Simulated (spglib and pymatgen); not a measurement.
# LiEr(WO₄)₂: one structure

```
CELL_PARAMETERS angstrom
      5.08837     0.00000     0.00000
      0.00000     5.88904     0.00000
     -4.37446     0.00000    10.04638
ATOMIC_POSITIONS crystal
  Li 0.50000 0.24706 0.25000
  Li 0.50000 0.75294 0.75000
  Er 0.00000 0.68524 0.25000
  Er 0.00000 0.31476 0.75000
  W  0.76441 0.17681 0.01391
  W  0.23559 0.82319 0.98609
  W  0.23559 0.17681 0.48609
  W  0.76441 0.82319 0.51391
  O  0.21101 0.62765 0.10992
  O  0.78899 0.37235 0.89008
  O  0.78899 0.62765 0.39008
  O  0.21101 0.37235 0.60992
  O  0.72957 0.37264 0.13596
  O  0.27043 0.62736 0.86404
  O  0.27043 0.37264 0.36404
  O  0.72957 0.62736 0.63596
  O  0.14997 0.08483 0.11233
  O  0.85003 0.91517 0.88767
  O  0.85003 0.08483 0.38767
  O  0.14997 0.91517 0.61233
  O  0.64985 0.89003 0.09759
  O  0.35015 0.10997 0.90241
  O  0.35015 0.89003 0.40241
  O  0.64985 0.10997 0.59759
```

Reduce this cell to its standard setting and name the space group.

Monoclinic, point group 2/m, Pearson symbol mP24; the primitive cell holds 24 atoms. Sites, in one of the equivalent choices of origin:

Space group P2/c (No. 13); a = 5.088 Å, b = 5.889 Å, c = 10.957 Å, α = γ = 90.00°, β = 113.53°

```tsv
atom	site	symmetry	x	y	z
Li	2f	2	0.5000	0.2471	0.2500
Er	2e	2	0.0000	0.6852	0.2500
W	4g	1	0.2356	0.1768	0.4861
O	4g	1	0.2110	0.6277	0.1099
O	4g	1	0.2704	0.3726	0.3640
O	4g	1	0.1500	0.0848	0.1123
O	4g	1	0.6498	0.1100	0.5976
```

Structure: Materials Project mp-1192111, relaxed with DFT. By spglib and pymatgen, symprec 0.01 Å.
